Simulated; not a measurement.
**Si (diamond structure), cut as (111) films, monochloride, Cl-ended: gap against thickness**

Level of theory: PBE (plane waves to 420 eV, PAW).

Model cells with vacuum, atoms relaxed in the symmetry of the start, in-plane lattice held; no spin polarisation, no spin-orbit coupling. t is the distance of the outer layers as cut. 9 of 13 runs at hand, spread evenly through the series. Cells whose bonds changed on relaxing and films under three layers or without a resolved gap are not counted.

```csv
cell,t (Å),Kohn-Sham gap (eV),fit,residual
Si4Cl2,3.95,1.15,1.17,-0.02
Si8Cl2,10.26,0.88,0.85,0.03
Si10Cl2,13.42,0.83,0.80,0.03
Si12Cl2,16.58,0.79,0.78,0.01
Si16Cl2,22.90,0.75,0.74,0.01
Si20Cl2,29.21,0.71,0.72,-0.01
Si24Cl2,35.53,0.69,0.71,-0.02
Si30Cl2,45.00,0.67,0.70,-0.03
```

Least squares on these 8 rows with a + b/t gives a = 0.6528, b = 2.032; the standard error (residuals over rows less coefficients) is 0.024 eV. It is the least of the forms tried; the others: a + b/t^1.5, 0.044 eV; a + b/t^2, 0.057 eV.

One run of the series is withheld: Si36Cl2, t (Å) 54.48. What does the fit predict for it, and what does the run give?

The fit gives 0.69 eV; the run gives 0.66 eV. The fit is high by 0.03 eV, within twice its standard error. The row lies beyond the fitted range.
